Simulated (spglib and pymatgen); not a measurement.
A powder of SnP is tetragonal.

Simulated powder pattern, Cu Kα, λ = 1.54184 Å (kinematic, ideal powder, no thermal factors, no anomalous dispersion; the 18 strongest lines at most, above 1 %, up to 2θ = 90°):

```tsv
2θ (°)	I/Imax (%)
27.48	100
29.43	50
32.98	84
44.78	61
47.34	29
51.02	29
55.61	28
56.73	30
61.06	4.1
69.18	9.2
71.17	10
72.14	20
75.97	5.5
76.92	12
78.80	13
80.70	7.4
83.52	9.7
86.26	18
```

Problem. Assign Miller indices and find the cell.

Solution. Centring I, a = b = 3.8407 Å, c = 6.0701 Å, α = β = γ = 90.00°. Lines: 27.48° (101), 29.43° (002), 32.98° (110), 44.78° (112), 47.34° (200), 51.02° (103), 55.61° (211), 56.73° (202), 61.06° (004), 69.18° (220), 71.17° (114), 72.14° (213), 75.97° (301), 76.92° (222), 78.80° (310), 80.70° (204), 83.52° (105), 86.26° (312). The structure behind the pattern has space group I4mm (No. 107); the lines alone need not fix it.

Coordinates from mp-7526 of the Materials Project (computed, not measured). Analysis: spglib and pymatgen, 0.01 Å.
